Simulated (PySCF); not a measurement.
Series GeXY, Y = methyl, computed as singlets and as triplets. Gas-phase values, no solvent. One relaxed conformer stands for each flexible species; it need not be the lowest. Strings in code marks are SMILES.

The HOMO from two functionals at the same geometries (B3LYP-D3(BJ)/def2-TZVP), both in PySCF: PBE-D3(BJ)/def2-TZVP and B3LYP-D3(BJ)/def2-TZVP. B3LYP has the VWN-RPA correlation part, as in Gaussian. 

| species | PBE-D3(BJ)/def2-TZVP (eV) |
|---|---|
| X = methyl, multiplicity 1 (`[CH3][Ge][CH3]` (lower singlet)) | -5.05 |
| X = chloro, multiplicity 1 (`[CH3][Ge][Cl]` (lower singlet)) | -5.80 |
| X = hydroxy, multiplicity 1 (`[CH3][Ge][OH]` (lower singlet; C–Ge–O–H torsion 0°)) | -5.56 |
| X = cyano, multiplicity 1 (`[Ge]([CH3])[C]#N` (lower singlet)) | -6.33 |
| X = boryl, multiplicity 1 (`[CH3][Ge][BH2]` (lower singlet)) | -5.02 |
| X = mercapto, multiplicity 1 (`[CH3][Ge][SH]` (lower singlet; C–Ge–S–H torsion 0°)) | -5.72 |

Q: What does B3LYP-D3(BJ)/def2-TZVP give for each?

A: 
- X = methyl, multiplicity 1 (`[CH3][Ge][CH3]` (lower singlet)): -5.91
- X = chloro, multiplicity 1 (`[CH3][Ge][Cl]` (lower singlet)): -6.71
- X = hydroxy, multiplicity 1 (`[CH3][Ge][OH]` (lower singlet; C–Ge–O–H torsion 0°)): -6.47
- X = cyano, multiplicity 1 (`[Ge]([CH3])[C]#N` (lower singlet)): -7.24
- X = boryl, multiplicity 1 (`[CH3][Ge][BH2]` (lower singlet)): -5.83
- X = mercapto, multiplicity 1 (`[CH3][Ge][SH]` (lower singlet; C–Ge–S–H torsion 0°)): -6.58
Over these rows, drawn at random from the members with no instability flagged (it was tested for open shells, ions and some series alone), PBE minus B3LYP-D3(BJ): mean +0.87 eV, from +0.80 eV to +0.91 eV.
